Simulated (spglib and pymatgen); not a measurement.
## Dy$_{4}$CdRh: one structure

```yaml
crystal:
  lattice:
    - [0.00000, 6.76364, 6.76364]
    - [6.76364, 0.00000, 6.76364]
    - [6.76364, 6.76364, 0.00000]
  atoms:
    - { symbol: Dy, position: [0.31337, 0.31337, 0.68663] }
    - { symbol: Dy, position: [0.68663, 0.31337, 0.31337] }
    - { symbol: Dy, position: [0.68663, 0.68663, 0.31337] }
    - { symbol: Dy, position: [0.31337, 0.68663, 0.68663] }
    - { symbol: Dy, position: [0.68663, 0.31337, 0.68663] }
    - { symbol: Dy, position: [0.31337, 0.68663, 0.31337] }
    - { symbol: Dy, position: [0.29760, 0.90080, 0.90080] }
    - { symbol: Dy, position: [0.90080, 0.29760, 0.90080] }
    - { symbol: Dy, position: [0.90080, 0.90080, 0.29760] }
    - { symbol: Dy, position: [0.90080, 0.90080, 0.90080] }
    - { symbol: Dy, position: [0.06039, 0.43961, 0.43961] }
    - { symbol: Dy, position: [0.06039, 0.06039, 0.43961] }
    - { symbol: Dy, position: [0.43961, 0.06039, 0.06039] }
    - { symbol: Dy, position: [0.43961, 0.43961, 0.06039] }
    - { symbol: Dy, position: [0.43961, 0.06039, 0.43961] }
    - { symbol: Dy, position: [0.06039, 0.43961, 0.06039] }
    - { symbol: Cd, position: [0.66942, 0.66942, 0.99174] }
    - { symbol: Cd, position: [0.66942, 0.66942, 0.66942] }
    - { symbol: Cd, position: [0.99174, 0.66942, 0.66942] }
    - { symbol: Cd, position: [0.66942, 0.99174, 0.66942] }
    - { symbol: Rh, position: [0.10777, 0.10777, 0.10777] }
    - { symbol: Rh, position: [0.67669, 0.10777, 0.10777] }
    - { symbol: Rh, position: [0.10777, 0.67669, 0.10777] }
    - { symbol: Rh, position: [0.10777, 0.10777, 0.67669] }
```

### Question
Determine the space group and list the independent atoms.

### Answer
Cubic, point group -43m, Pearson symbol cF96; the primitive cell holds 24 atoms. Sites, in one of the equivalent choices of origin:

Space group F-43m (No. 216); a = b = c = 13.527 Å, α = β = γ = 90.00°

```csv
atom,site,symmetry,x,y,z
Dy,24f,2.mm,0.0000,0.0000,0.3134
Dy,16e,.3m,0.0992,0.0992,0.0992
Dy,24g,2.mm,0.2500,0.2500,0.5604
Cd,16e,.3m,0.3306,0.3306,0.3306
Rh,16e,.3m,0.8922,0.8922,0.8922
```

Coordinates from mp-570768 of the Materials Project (computed, not measured). (spglib and pymatgen; tolerance 0.01 Å.)
